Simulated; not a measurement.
Worked example: self-consistent single point of AgCl (I4mm, 2 atoms in the cell) in the unnamed code.

Level of theory: PBE (plane waves, PAW; the unnamed code).

The change in words: lattice scaled by 0.98; kpoints.mp_grid.grid: 8 8 8 → 5 5 5. Reference geometry:
```
CELL_PARAMETERS angstrom
      0.00000     2.76112     2.76112
      2.76112     0.00000     2.76112
      2.76112     2.76112     0.00000
ATOMIC_POSITIONS crystal
  Ag 0.00905 0.00905 0.99095
  Cl 0.50000 0.50000 0.50000
```

Reference input (self-consistent single point, DFT, PBE, plane waves, default PAW files): basis.ecutwfc = 420 eV; kpoints.mp_grid.grid = 8 8 8; hamiltonian.xc = pbe; hamiltonian.pseudopotentials = {kind: paw} (the program's default PAW files); scf.occupations.method = fermi_dirac; scf.occupations.width = 0.02 eV. This run's input differs from it in these lines:

Input for the unnamed code:
```diff
@@ -3,5 +3,5 @@
   lattice:
-    - [0.000000, 2.761125, 2.761125]
-    - [2.761125, 0.000000, 2.761125]
-    - [2.761125, 2.761125, 0.000000]
+    - [0.000000, 2.705902, 2.705902]
+    - [2.705902, 0.000000, 2.705902]
+    - [2.705902, 2.705902, 0.000000]
   atoms:
@@ -12,3 +12,3 @@
 kpoints:
-  mp_grid: { grid: [8, 8, 8] }
+  mp_grid: { grid: [5, 5, 5] }
 hamiltonian:
```

Output, abridged:

```
SCF iter   1: F=—  HF=-8670.815762 eV  |F-HF|=—  |Δ(HF+E_count)|=         —  Δρ=8.74e-4  dr2=2.02e-4  ethr=1.77e-3  ⟨swp⟩=5.3  Hψ=1535  notcnv=0
all-band conjugate gradients solve this SCF's bands
preconditioner: auto → none
SCF iter   2: F=—  HF=-8670.816499 eV  |F-HF|=—  |Δ(HF+E_count)|=   7.37e-4  Δρ=3.30e-4  dr2=2.48e-5  ethr=7.78e-7  ⟨swp⟩=2.8  Hψ=795  notcnv=0
SCF iter   3: F=—  HF=-8670.816506 eV  |F-HF|=—  |Δ(HF+E_count)|=   7.29e-6  Δρ=1.77e-4  dr2=4.56e-6  ethr=9.52e-8  ⟨swp⟩=2.1  Hψ=449  notcnv=0
SCF iter   4: F=—  HF=-8670.816512 eV  |F-HF|=—  |Δ(HF+E_count)|=   5.60e-6  Δρ=5.52e-5  dr2=5.68e-7  ethr=1.75e-8  ⟨swp⟩=2.0  Hψ=451  notcnv=0
iter 5 did not close the SCF: its close was put off for the readings that it lacked (scf_convergence_deferred on its scf_iter line)
SCF iter   5: F=-8670.816513 eV  HF=-8670.816513 eV  |F-HF|=2.67e-8  |Δ(HF+E_count)|=   8.88e-7  Δρ=1.14e-5  dr2=3.36e-8  ethr=2.18e-9  ⟨swp⟩=2.0  Hψ=468  notcnv=0
SCF iter   6: F=-8670.816513 eV  HF=-8670.816513 eV  |F-HF|=2.56e-9  |Δ(HF+E_count)|=   4.18e-8  Δρ=1.93e-6  dr2=6.86e-10  ethr=1.29e-10  ⟨swp⟩=2.0  Hψ=1051  notcnv=0
SCF 1 converged in 6 iterations: F = -8670.816513 eV  dr2 = 6.86e-10
Free energy (F): -8670.816513 eV
Internal energy: -8670.816513 eV  (E = F + TS)
E sigma→0 (E₀):  -8670.816513 eV
Fermi energy:    9.801685 eV
--- Forces (eV/Å), atoms counted from 1 ---
  atom   1  Ag     0.00000000    -0.00000000    -0.09495194
  atom   2  Cl     0.00000000     0.00000000     0.09495415
--- Stress (GPa, compression-positive) ---
        6.103180       0.000000       0.000000
        0.000000       6.103180       0.000000
        0.000000       0.000000       6.271518
  P = ⅓ Tr σ = 6.1593 GPa (61.593 kbar)
  The stress holds the Pulay correction. Without it, at fixed plane waves, as pw.x and ABINIT print it: P = 6.1181 GPa
```

The run converged in 6 iterations. Against the reference run the free energy goes up by 33.2 meV/atom, the pressure goes from 2.33 to 6.16 GPa, the largest force goes from 0.064 to 0.095 eV/Å and the gap on the mesh goes from 0.912 to 1.075 eV.

The starting cell has typed, rounded lattice constants, without a prior relaxation at this level. Its lattice was rescaled by up to half a per cent. One atom was moved a little off its site on purpose. For this run, on top of that: lattice scaled by 0.98. With a pressure of about 6 GPa the cell is away from its equilibrium volume at this level. The unnamed code's pressure includes its estimate of the finite-basis (Pulay) stress. Another mesh or the band path of this cell gives a smaller gap, so this value is not converged in the mesh.
